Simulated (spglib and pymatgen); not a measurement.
# LaNi$_{4}$Rh: one structure

```cif
data_La2Ni8Rh2
_chemical_formula_sum 'La2 Ni8 Rh2'
_space_group_name_H-M_alt 'Cmmm'
_space_group_IT_number 65
_space_group_name_Hall '-C 2 2'
_cell_length_a 4.88054
_cell_length_b 9.04803
_cell_length_c 3.98216
_cell_angle_alpha 90.000
_cell_angle_beta 90.000
_cell_angle_gamma 90.000
loop_
_atom_site_label
_atom_site_type_symbol
_atom_site_symmetry_multiplicity
_atom_site_Wyckoff_symbol
_atom_site_fract_x
_atom_site_fract_y
_atom_site_fract_z
_atom_site_occupancy
La1 La 2 b 0.00000 0.50000 0.00000 1
Ni1 Ni 4 i 0.00000 0.18085 0.00000 1
Ni2 Ni 4 f 0.25000 0.25000 0.50000 1
Rh1 Rh 2 d 0.50000 0.50000 0.50000 1
```

Which lines does a powder of this crystal give with neutron radiation (λ = 1.5401 Å)?

Simulated powder pattern, neutron, λ = 1.5401 Å (kinematic, ideal powder, no thermal factors, coherent scattering alone; the 30 strongest lines at most, above 1 %, up to 2θ = 90°):

```json
[
 {"2θ (°)": "19.60", "d (Å)": "4.524", "I/Imax (%)": "35", "hkl": "(020)"},
 {"2θ (°)": "20.65", "d (Å)": "4.295", "I/Imax (%)": "6.5", "hkl": "(110)"},
 {"2θ (°)": "29.86", "d (Å)": "2.989", "I/Imax (%)": "7.5", "hkl": "(021)"},
 {"2θ (°)": "34.93", "d (Å)": "2.566", "I/Imax (%)": "30", "hkl": "(130)"},
 {"2θ (°)": "39.81", "d (Å)": "2.262", "I/Imax (%)": "23", "hkl": "(040)"},
 {"2θ (°)": "41.84", "d (Å)": "2.157", "I/Imax (%)": "100", "hkl": "(131)"},
 {"2θ (°)": "42.02", "d (Å)": "2.148", "I/Imax (%)": "20", "hkl": "(220)"},
 {"2θ (°)": "43.44", "d (Å)": "2.081", "I/Imax (%)": "77", "hkl": "(201)"},
 {"2θ (°)": "45.50", "d (Å)": "1.991", "I/Imax (%)": "57", "hkl": "(002)"},
 {"2θ (°)": "46.10", "d (Å)": "1.967", "I/Imax (%)": "17", "hkl": "(041)"},
 {"2θ (°)": "48.08", "d (Å)": "1.890", "I/Imax (%)": "68", "hkl": "(221)"},
 {"2θ (°)": "49.99", "d (Å)": "1.822", "I/Imax (%)": "12", "hkl": "(022)"},
 {"2θ (°)": "53.98", "d (Å)": "1.697", "I/Imax (%)": "6.0", "hkl": "(150)"},
 {"2θ (°)": "58.62", "d (Å)": "1.573", "I/Imax (%)": "24", "hkl": "(132)"},
 {"2θ (°)": "60.38", "d (Å)": "1.531", "I/Imax (%)": "18", "hkl": "(241)"},
 {"2θ (°)": "62.03", "d (Å)": "1.495", "I/Imax (%)": "22", "hkl": "(042)"},
 {"2θ (°)": "63.66", "d (Å)": "1.460", "I/Imax (%)": "20", "hkl": "(222)"},
 {"2θ (°)": "65.07", "d (Å)": "1.432", "I/Imax (%)": "10", "hkl": "(330)"},
 {"2θ (°)": "66.19", "d (Å)": "1.410", "I/Imax (%)": "34", "hkl": "(061)"},
 {"2θ (°)": "69.71", "d (Å)": "1.347", "I/Imax (%)": "44", "hkl": "(331)"},
 {"2θ (°)": "73.21", "d (Å)": "1.291", "I/Imax (%)": "7.7", "hkl": "(152)"},
 {"2θ (°)": "73.78", "d (Å)": "1.283", "I/Imax (%)": "49", "hkl": "(260)"},
 {"2θ (°)": "78.27", "d (Å)": "1.220", "I/Imax (%)": "26", "hkl": "(400)"},
 {"2θ (°)": "80.47", "d (Å)": "1.192", "I/Imax (%)": "8.5", "hkl": "(171)"},
 {"2θ (°)": "81.56", "d (Å)": "1.179", "I/Imax (%)": "37", "hkl": "(133)"},
 {"2θ (°)": "81.64", "d (Å)": "1.178", "I/Imax (%)": "6.2", "hkl": "(420)"},
 {"2θ (°)": "82.66", "d (Å)": "1.166", "I/Imax (%)": "30", "hkl": "(203)"},
 {"2θ (°)": "82.97", "d (Å)": "1.162", "I/Imax (%)": "15", "hkl": "(332)"},
 {"2θ (°)": "84.54", "d (Å)": "1.145", "I/Imax (%)": "7.2", "hkl": "(043)"},
 {"2θ (°)": "86.00", "d (Å)": "1.129", "I/Imax (%)": "30", "hkl": "(223)"}
]
```

Structure: Materials Project mp-1222858, relaxed with DFT. Worked out with spglib and pymatgen to 0.01 Å.
